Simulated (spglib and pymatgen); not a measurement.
Rb$_{2}$TlHgBr$_{6}$: one structure

The cell below is in an arbitrary setting: basis, origin, orientation and order of atoms are not standard.

```yaml
crystal:
  lattice:
    - [0.00000, -5.73603, 5.73603]
    - [0.00000, -5.73603, -5.73603]
    - [5.73603, 5.73603, 11.47205]
  atoms:
    - { symbol: Br, position: [0.00311, 0.86686, 0.44980] }
    - { symbol: Br, position: [0.51131, 0.85046, 0.94160] }
    - { symbol: Br, position: [0.00311, 0.37506, 0.95800] }
    - { symbol: Br, position: [0.51131, 0.35866, 0.44980] }
    - { symbol: Br, position: [0.00311, 0.35866, 0.44980] }
    - { symbol: Br, position: [0.51131, 0.86686, 0.44980] }
    - { symbol: Hg, position: [0.75721, 0.11276, 0.44980] }
    - { symbol: Rb, position: [0.50721, 0.36276, 0.94980] }
    - { symbol: Rb, position: [0.00721, 0.86276, 0.94980] }
    - { symbol: Tl, position: [0.25721, 0.61276, 0.44980] }
```

Task: Reduce this cell to its standard setting and name the space group.

Result: Cubic, point group m-3m, Pearson symbol cF40; the primitive cell holds 10 atoms. Sites, in one of the equivalent choices of origin:

Space group Fm-3m (No. 225); a = b = c = 11.4721 Å, α = β = γ = 90.00°

| atom | site | symmetry | x | y | z |
|---|---|---|---|---|---|
| Rb | 8c | -43m | 0.2500 | 0.2500 | 0.2500 |
| Tl | 4a | m-3m | 0.0000 | 0.0000 | 0.0000 |
| Hg | 4b | m-3m | 0.5000 | 0.5000 | 0.5000 |
| Br | 24e | 4m.m | 0.0000 | 0.0000 | 0.2541 |

Structure: Materials Project mp-1114086, relaxed with DFT. Worked out with spglib and pymatgen to 0.01 Å.
